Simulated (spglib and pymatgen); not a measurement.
Total pair distribution g(r) of the ideal crystal, all pairs weighted alike, broadened by a Gaussian of σ = 0.08 Å:

| r (Å) | g(r) |
|---|---|
| 1.7 | 0.00 |
| 1.8 | 0.01 |
| 1.9 | 0.34 |
| 2.0 | 2.13 |
| 2.1 | 2.81 |
| 2.2 | 0.81 |
| 2.3 | 0.55 |
| 2.4 | 2.02 |
| 2.5 | 2.80 |
| 2.6 | 2.46 |
| 2.7 | 1.44 |
| 2.8 | 0.81 |
| 2.9 | 0.94 |
| 3.0 | 0.32 |
| 3.1 | 0.02 |
| 3.2 | 0.04 |
| 3.3 | 0.34 |
| 3.4 | 0.77 |
| 3.5 | 0.96 |
| 3.6 | 0.76 |
| 3.7 | 0.82 |
| 3.8 | 1.01 |
| 3.9 | 1.43 |
| 4.0 | 1.48 |
| 4.1 | 0.98 |
| 4.2 | 1.14 |
| 4.3 | 1.58 |
| 4.4 | 1.16 |
| 4.5 | 1.30 |
| 4.6 | 1.19 |
| 4.7 | 0.49 |
| 4.8 | 0.68 |
| 4.9 | 1.29 |
| 5.0 | 1.17 |
| 5.1 | 1.00 |
| 5.2 | 0.91 |
| 5.3 | 0.46 |
| 5.4 | 0.48 |
| 5.5 | 1.02 |
| 5.6 | 1.28 |
| 5.7 | 1.14 |
| 5.8 | 1.17 |
| 5.9 | 1.24 |
| 6.0 | 0.93 |

Problem. Which structure gives this pair distribution?
A. Dy6Ni2Sn, Immm (No. 71), a = 9.2980 Å, b = 9.6661 Å, c = 10.1705 Å, α = β = γ = 90.00°
B. Ni21(SnB3)2, Fm-3m (No. 225), a = b = c = 10.4871 Å, α = β = γ = 90.00°
C. Hf5NiSn3, P6₃/mcm (No. 193), a = b = 8.5838 Å, c = 5.8536 Å, α = β = 90.00°, γ = 120.00°

Solution. B, Ni21(SnB3)2, Fm-3m (No. 225), a = b = c = 10.4871 Å, α = β = γ = 90.00°

Other candidates: Hf5NiSn3, DFT-relaxed, Materials Project mp-1212523; Dy6Ni2Sn, DFT-relaxed, Materials Project mp-1106355.

Coordinates from mp-21573 of the Materials Project (computed, not measured). Analysis: spglib and pymatgen, 0.01 Å.
